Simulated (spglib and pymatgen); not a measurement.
Li$_{2}$Ga structure problem

The cell below is in an arbitrary setting: basis, origin, orientation and order of atoms are not standard.

```xyz
6
Lattice="-2.2437 -4.6704 4.3100 4.4875 0.0000 0.0000 2.2437 4.6704 0.0000" Properties=species:S:1:pos:R:3 pbc="T T T"
Ga     0.1123    -0.5568     3.8618
Ga     4.5998     0.8898     1.7068
Li     2.3560    -2.2570     3.8618
Li     2.3560    -0.5986     1.7068
Li     0.1123    -3.7388     3.8618
Li     2.3560     2.5900     1.7068
```

Problem. What is the symmetry of this crystal? Give space group, standard cell and sites.

Solution. Orthorhombic, point group mmm, Pearson symbol oS12; the primitive cell holds 6 atoms. Sites, in one of the equivalent choices of origin:

Space group Cmcm (No. 63); a = 4.4875 Å, b = 9.3409 Å, c = 4.3100 Å, α = β = γ = 90.00°

```
atom  site  symmetry       x       y       z
----  ----  --------  ------  ------  ------
Li      4c       m2m  0.0000  0.5819  0.2500
Li      4c       m2m  0.0000  0.2406  0.2500
Ga      4c       m2m  0.0000  0.0774  0.7500
```

The structure is the DFT-relaxed one (GGA, GGA+U or r2SCAN) of Materials Project entry mp-29210. Analysis: spglib and pymatgen, 0.01 Å.
